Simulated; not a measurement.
We look at the energy change on adding 3 H to slab B from H2 (gas). Reaction: cell B + 3/2 H2 (gas) → cell A. A negative value means that the right-hand side lies lower.

Cell A: a slab of composition Ti20H4N20, 44 atoms, square cell of 6.00 Å (36.0 Å²), symmetry P4mm within 0.02 Å, 10.4 Å thick under 16 Å of vacuum, in-plane vectors held at the given values, so it may be strained; planes from bottom to top: Ti4N4 × 5 | H4, its two faces unlike (dipole correction applied); a model cell; partly filled levels (a metallic host or states in the gap) with PBE; against B it holds 3 H more, on a cell with eight atoms a plane; spin state with PBE: run without spin, k-point mesh 4×4×1.
```xyz
44
Lattice="5.9963 0.0000 0.0000 0.0000 5.9963 0.0000 0.0000 0.0000 26.1417" Properties=species:S:1:pos:R:3 pbc="T T T"
Ti     0.0000     0.0000     8.0585
N      1.4991     1.4991     7.8925
Ti     0.0000     2.9981     8.0585
N      1.4991     4.4972     7.8925
Ti     2.9981     0.0000     8.0585
N      4.4972     1.4991     7.8925
Ti     2.9981     2.9981     8.0585
N      4.4972     4.4972     7.8925
Ti     1.4991     1.4991    10.0746
N      2.9981     2.9981    10.0550
Ti     1.4991     4.4972    10.0746
N      2.9981     0.0000    10.0550
Ti     4.4972     1.4991    10.0746
N      0.0000     2.9981    10.0550
Ti     4.4972     4.4972    10.0746
N      0.0000     0.0000    10.0550
Ti     0.0000     0.0000    12.1903
N      1.4991     1.4991    12.1994
Ti     0.0000     2.9981    12.1903
N      1.4991     4.4972    12.1994
Ti     2.9981     0.0000    12.1903
N      4.4972     1.4991    12.1994
Ti     2.9981     2.9981    12.1903
N      4.4972     4.4972    12.1994
Ti     1.4991     1.4991    14.3531
N      2.9981     2.9981    14.3193
Ti     1.4991     4.4972    14.3531
N      2.9981     0.0000    14.3193
Ti     4.4972     1.4991    14.3531
N      0.0000     2.9981    14.3193
Ti     4.4972     4.4972    14.3531
N      0.0000     0.0000    14.3193
Ti     0.0000     0.0000    16.6110
N      1.4991     1.4991    16.4784
Ti     0.0000     2.9981    16.6110
N      1.4991     4.4972    16.4784
Ti     2.9981     0.0000    16.6110
N      4.4972     1.4991    16.4784
Ti     2.9981     2.9981    16.6110
N      4.4972     4.4972    16.4784
H      0.0000     0.0000    18.3098
H      0.0000     2.9981    18.3098
H      2.9981     0.0000    18.3098
H      2.9981     2.9981    18.3098
```

Cell B: a slab of composition Ti20HN20, 41 atoms, square cell of 6.00 Å (36.0 Å²), symmetry P4mm within 0.02 Å, 10.4 Å thick under 16 Å of vacuum, in-plane vectors held at the given values, so it may be strained; planes from bottom to top: Ti4N4 × 5 | H, its two faces unlike (dipole correction applied); a model cell; partly filled levels (a metallic host or states in the gap) with PBE; spin state with PBE: no moments, k-point mesh 4×4×1.
```yaml
crystal:
  lattice:
    - [5.99627, 0.00000, 0.00000]
    - [0.00000, 5.99627, 0.00000]
    - [0.00000, 0.00000, 26.14170]
  atoms:
    - { symbol: Ti, position: [0.00000, 0.00000, 0.30998] }
    - { symbol: N, position: [0.24977, 0.24977, 0.30339] }
    - { symbol: Ti, position: [0.00000, 0.50000, 0.31030] }
    - { symbol: N, position: [0.24977, 0.75023, 0.30339] }
    - { symbol: Ti, position: [0.50000, 0.00000, 0.31030] }
    - { symbol: N, position: [0.75023, 0.24977, 0.30339] }
    - { symbol: Ti, position: [0.50000, 0.50000, 0.31025] }
    - { symbol: N, position: [0.75023, 0.75023, 0.30339] }
    - { symbol: Ti, position: [0.25137, 0.25137, 0.38705] }
    - { symbol: N, position: [0.50000, 0.50000, 0.38676] }
    - { symbol: Ti, position: [0.25137, 0.74863, 0.38705] }
    - { symbol: N, position: [0.50000, 0.00000, 0.38682] }
    - { symbol: Ti, position: [0.74863, 0.25137, 0.38705] }
    - { symbol: N, position: [0.00000, 0.50000, 0.38682] }
    - { symbol: Ti, position: [0.74863, 0.74863, 0.38705] }
    - { symbol: N, position: [0.00000, 0.00000, 0.38580] }
    - { symbol: Ti, position: [0.00000, 0.00000, 0.46714] }
    - { symbol: N, position: [0.25019, 0.25019, 0.46800] }
    - { symbol: Ti, position: [0.00000, 0.50000, 0.46769] }
    - { symbol: N, position: [0.25019, 0.74981, 0.46800] }
    - { symbol: Ti, position: [0.50000, 0.00000, 0.46769] }
    - { symbol: N, position: [0.74981, 0.25019, 0.46800] }
    - { symbol: Ti, position: [0.50000, 0.50000, 0.46736] }
    - { symbol: N, position: [0.74981, 0.74981, 0.46800] }
    - { symbol: Ti, position: [0.24426, 0.24426, 0.54910] }
    - { symbol: N, position: [0.50000, 0.50000, 0.54967] }
    - { symbol: Ti, position: [0.24426, 0.75574, 0.54910] }
    - { symbol: N, position: [0.50000, 0.00000, 0.54942] }
    - { symbol: Ti, position: [0.75574, 0.24426, 0.54910] }
    - { symbol: N, position: [0.00000, 0.50000, 0.54942] }
    - { symbol: Ti, position: [0.75574, 0.75574, 0.54910] }
    - { symbol: N, position: [0.00000, 0.00000, 0.54893] }
    - { symbol: Ti, position: [0.00000, 0.00000, 0.63426] }
    - { symbol: N, position: [0.25224, 0.25224, 0.63117] }
    - { symbol: Ti, position: [0.00000, 0.50000, 0.62634] }
    - { symbol: N, position: [0.25224, 0.74776, 0.63117] }
    - { symbol: Ti, position: [0.50000, 0.00000, 0.62634] }
    - { symbol: N, position: [0.74776, 0.25224, 0.63117] }
    - { symbol: Ti, position: [0.50000, 0.50000, 0.62520] }
    - { symbol: N, position: [0.74776, 0.74776, 0.63117] }
    - { symbol: H, position: [0.00000, 0.00000, 0.70131] }
```

Reference: an isolated H2 molecule (singlet) in a box of 11 × 11 × 13 Å.

Plane-wave PAW calculations with the program, its default PAW set, cutoff 420 eV, 500 eV for r2SCAN. The structures are at rest with PBE, within the held lattices; other levels are single points on them. Neutral cells; Fermi-Dirac smearing of at most 0.05 eV in the solids, energies taken to zero width. The lattices are those relaxed with PBE or held as stated, so at other levels the solids can be strained, which adds to the spread. Larger cells are relaxed from a start prepared with the learned potential CHGNet, on a coarser mesh till forces fall under 0.03 eV/Å, which some starts already meet. A dispersion term (D3(BJ), or D4 for r2SCAN) was computed beside these levels and is taken off wherever the name lacks it. Nuclei at rest; no vibrational terms. No structure search was made; lower ones may exist. Values are for these cell sizes. Cell A has symmetry P4mm within 0.02 Å and got no random move, so less symmetric positions, which may lie lower, weren't tried. Cell B has symmetry P4mm within 0.02 Å and got no random move, so less symmetric positions, which may lie lower, weren't tried.

### Question
Give the value at the level r2SCAN.

### Answer
2.73 eV, for cell B + 3/2 H2 (gas) → cell A.

### Question
List the value at the remaining levels and say how far they part.

### Answer
```json
[
 {"Functional": "PBE", "value (eV)": "3.19", "less r2SCAN": "0.46"}
]
```

The levels shown span 0.46 eV, from r2SCAN (2.73) to PBE (3.19).
